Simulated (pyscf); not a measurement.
1,1-elimination: HO–SiH₂–O–SiH₂–OH -> H₂O + HO–SiH₂–O–SiH: [singlet]

Gas phase, singlet surface, charge 0. Bonds broken: O1–Si2, Si2–H7. Bonds formed: O1–H7. Structures and frequencies: ωB97X-D3(BJ)/def2-SVP in PySCF.

Transition state (Å):

```xyz
11

O     -0.2096     1.4779     0.7058
Si    -1.0379     0.3395    -0.5268
O     -2.6790     0.6477    -0.2625
Si    -3.5504     0.6128     1.1291
O     -2.5450     1.3524     2.2638
H     -0.8528     1.6509     1.4264
H     -0.0484     0.1937     0.7366
H     -0.7816     0.9682    -1.8614
H     -4.8070     1.3802     0.9483
H     -3.8449    -0.7739     1.5853
H     -2.7528     1.2682     3.2002
```

One imaginary mode, 1596i cm⁻¹; descent along it reached the two sides named, in the forms told below.

```json
[
 {"bond": "O1–Si2", "change": "breaks", "reactant side (Å)": "1.659", "saddle": "1.871", "product side": "2.039"},
 {"bond": "Si2–H7", "change": "breaks", "reactant side (Å)": "1.489", "saddle": "1.611", "product side": "2.558"},
 {"bond": "O1–H7", "change": "forms", "reactant side (Å)": "2.6", "saddle": "1.295", "product side": "0.961"}
]
```

Electronic energies relative to the reactant's lowest minimum found (kcal/mol):

| level | barrier | reaction energy | reverse barrier |
|---|---|---|---|
| ωB97X-D3(BJ)/def2-TZVP | 85.1 | +76.5 | 8.6 |
| PBE/def2-TZVP | 71.1 | +68.7 | 2.4 |
| r²SCAN/def2-TZVP | 78.1 | +77.6 | 0.5 |
| B3LYP-D3(BJ)/def2-TZVP | 80.3 | +71.9 | 8.4 |
| PBE0-D3(BJ)/def2-TZVP | 79.2 | +74.0 | 5.2 |
| M06-2X/def2-TZVP | 84.0 | +75.3 | 8.7 |
| ωB97M-D3(BJ)/def2-TZVP | 82.4 | +71.5 | 10.9 |
| HF/def2-TZVP | 103.3 | +73.5 | 29.7 |

With ωB97M-D3(BJ)/def2-TZVP energies and thermal terms (ideal gas, 1 atm, RRHO with modes under 100 cm⁻¹ raised to 100, one conformer, R ln 2 for chiral ones without a mode under 150 cm⁻¹), in kcal/mol:

| T (K) | ΔH‡ | ΔG‡ | ΔH | ΔG |
|---|---|---|---|---|
| 298 | 80.0 | 79.7 | +70.2 | +58.5 |
| 600 | 79.8 | 79.5 | +70.1 | +46.6 |
| 900 | 79.5 | 79.4 | +69.2 | +35.1 |
| 1200 | 79.0 | 79.5 | +68.0 | +23.9 |

On the product side the descent ends in an adduct with a O–Si contact (not fully relaxed), 18.5 kcal/mol under the separated species and 27.1 kcal/mol under the saddle at ωB97X-D3(BJ)/def2-TZVP. What is counted as broken (O–Si) persists as a longer contact in the product adduct; parting that adduct is a step of its own. The same reactants have a lower exit, to cyclic H₄O₂Si₂ (SMILES O1[SiH2]O[SiH2]1) + H₂O (barrier +41.9 kcal/mol at ωB97M-D3(BJ)/def2-TZVP, against +82.4 kcal/mol here). HO–SiH₂–O–SiH: [singlet] lies 14.0 kcal/mol over its isomer HO–Si:–O–SiH₃ [singlet] (electronic energy, ωB97M-D3(BJ)/def2-TZVP). This is the saddle that the search found; another between the same sides may lie lower.
